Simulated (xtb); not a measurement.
BClH4O2SSi, SMILES OB(O)S[SiH2]Cl. All values are semi-empirical tight-binding results from xtb (GFN2-xTB unless named), good for trends rather than for accurate numbers. Geometry: GFN2-xTB. This is a generated structure with no PubChem entry under its InChIKey; it may be hypothetical. The values are those of a single conformer.

Optimised geometry:

```xyz
10

Si     1.2632    -0.6948     0.3256
Cl     1.7282     0.0901    -1.4550
S     -0.2257     0.4736     1.3592
B     -1.6109     0.2200     0.2158
O     -2.8108     0.8178     0.3425
O     -1.3791    -0.6322    -0.8068
H      0.7779    -2.0542     0.1698
H      2.3878    -0.5686     1.2358
H     -2.9385     1.4158     1.0772
H     -2.1053    -0.7603    -1.4193
```

Q: Estimate the properties. (Estimate from the structure and the level; the computed values follow.)

A: 
```json
{
 "orbital_gap": "4.77 eV",
 "zero_point_energy": "33.0 kcal/mol",
 "G − E(el) at 298.15 K (modified RRHO)": "11.6 kcal/mol",
 "static polarisability (D4 model)": "84.9 bohr³",
 "solvation energy, GFN2-xTB/ALPB(water)": "-8.1 kcal/mol",
 "solvation energy, GFN2-xTB/ALPB(ch2cl2)": "-6.9 kcal/mol"
}
```

Computed atomic charges and the Wiberg bond orders between heavy atoms:
charges (e) Si1 0.53, Cl2 -0.18, S3 -0.44, B4 0.50, O5 -0.48, O6 -0.48, H7 -0.04, H8 -0.05, H9 0.32, H10 0.32. Bond orders Si1–Cl2 1.18, Si1–S3 0.88, S3–B4 1.02, B4–O5 1.18, B4–O6 1.16.
